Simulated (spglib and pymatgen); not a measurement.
Space group Fm-3m (No. 225); a = b = c = 11.875 Å, α = β = γ = 90.00°

```csv
atom,site,symmetry,x,y,z
Cs,8c,-43m,0.2500,0.2500,0.2500
Cs,4b,m-3m,0.5000,0.5000,0.5000
Sm,4a,m-3m,0.0000,0.0000,0.0000
Cl,24e,4m.m,0.0000,0.0000,0.2262
```

Question: List all atoms of the conventional cell.

Answer: 40 atoms, in fractional coordinates:

```json
[
 {"atom": "Cs", "x": "0.2500", "y": "0.2500", "z": "0.2500"},
 {"atom": "Cs", "x": "0.2500", "y": "0.2500", "z": "0.7500"},
 {"atom": "Cs", "x": "0.2500", "y": "0.7500", "z": "0.2500"},
 {"atom": "Cs", "x": "0.2500", "y": "0.7500", "z": "0.7500"},
 {"atom": "Cs", "x": "0.7500", "y": "0.2500", "z": "0.2500"},
 {"atom": "Cs", "x": "0.7500", "y": "0.2500", "z": "0.7500"},
 {"atom": "Cs", "x": "0.7500", "y": "0.7500", "z": "0.2500"},
 {"atom": "Cs", "x": "0.7500", "y": "0.7500", "z": "0.7500"},
 {"atom": "Cs", "x": "0.0000", "y": "0.0000", "z": "0.5000"},
 {"atom": "Cs", "x": "0.0000", "y": "0.5000", "z": "0.0000"},
 {"atom": "Cs", "x": "0.5000", "y": "0.0000", "z": "0.0000"},
 {"atom": "Cs", "x": "0.5000", "y": "0.5000", "z": "0.5000"},
 {"atom": "Sm", "x": "0.0000", "y": "0.0000", "z": "0.0000"},
 {"atom": "Sm", "x": "0.0000", "y": "0.5000", "z": "0.5000"},
 {"atom": "Sm", "x": "0.5000", "y": "0.0000", "z": "0.5000"},
 {"atom": "Sm", "x": "0.5000", "y": "0.5000", "z": "0.0000"},
 {"atom": "Cl", "x": "0.0000", "y": "0.0000", "z": "0.2262"},
 {"atom": "Cl", "x": "0.0000", "y": "0.0000", "z": "0.7738"},
 {"atom": "Cl", "x": "0.0000", "y": "0.2262", "z": "0.0000"},
 {"atom": "Cl", "x": "0.0000", "y": "0.2738", "z": "0.5000"},
 {"atom": "Cl", "x": "0.0000", "y": "0.5000", "z": "0.2738"},
 {"atom": "Cl", "x": "0.0000", "y": "0.5000", "z": "0.7262"},
 {"atom": "Cl", "x": "0.0000", "y": "0.7262", "z": "0.5000"},
 {"atom": "Cl", "x": "0.0000", "y": "0.7738", "z": "0.0000"},
 {"atom": "Cl", "x": "0.2262", "y": "0.0000", "z": "0.0000"},
 {"atom": "Cl", "x": "0.2262", "y": "0.5000", "z": "0.5000"},
 {"atom": "Cl", "x": "0.2738", "y": "0.0000", "z": "0.5000"},
 {"atom": "Cl", "x": "0.2738", "y": "0.5000", "z": "0.0000"},
 {"atom": "Cl", "x": "0.5000", "y": "0.0000", "z": "0.2738"},
 {"atom": "Cl", "x": "0.5000", "y": "0.0000", "z": "0.7262"},
 {"atom": "Cl", "x": "0.5000", "y": "0.2262", "z": "0.5000"},
 {"atom": "Cl", "x": "0.5000", "y": "0.2738", "z": "0.0000"},
 {"atom": "Cl", "x": "0.5000", "y": "0.5000", "z": "0.2262"},
 {"atom": "Cl", "x": "0.5000", "y": "0.5000", "z": "0.7738"},
 {"atom": "Cl", "x": "0.5000", "y": "0.7262", "z": "0.0000"},
 {"atom": "Cl", "x": "0.5000", "y": "0.7738", "z": "0.5000"},
 {"atom": "Cl", "x": "0.7262", "y": "0.0000", "z": "0.5000"},
 {"atom": "Cl", "x": "0.7262", "y": "0.5000", "z": "0.0000"},
 {"atom": "Cl", "x": "0.7738", "y": "0.0000", "z": "0.0000"},
 {"atom": "Cl", "x": "0.7738", "y": "0.5000", "z": "0.5000"}
]
```

Coordinates from mp-1112348 of the Materials Project (computed, not measured). Worked out with spglib and pymatgen to 0.01 Å.
